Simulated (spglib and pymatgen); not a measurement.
# Y2AlSi2 in Immm

Space group Immm (No. 71); a = 4.0900 Å, b = 5.6644 Å, c = 8.7638 Å, α = β = γ = 90.00°

```tsv
atom	site	symmetry	x	y	z
Y	4j	mm2	0.0000	0.5000	0.2103
Al	2a	mmm	0.0000	0.0000	0.0000
Si	4h	m2m	0.0000	0.2104	0.5000
```

Task: How many optical modes are there at Γ, of which symmetry, and which show in IR and Raman spectra?

Result: Point group mmm, 5 atoms in the primitive cell, 15 modes. Γ = 2Ag + B1g + B2g + 2B3g + 3B1u + 3B2u + 3B3u. Acoustic: B1u + B2u + B3u. IR active: 2B1u + 2B2u + 2B3u. Raman active: 2Ag + B1g + B2g + 2B3g. Silent: none. (Labels as in phonopy's character tables, standard setting.)

Structure: Materials Project mp-10527, relaxed with DFT. Worked out with spglib and pymatgen to 0.01 Å.
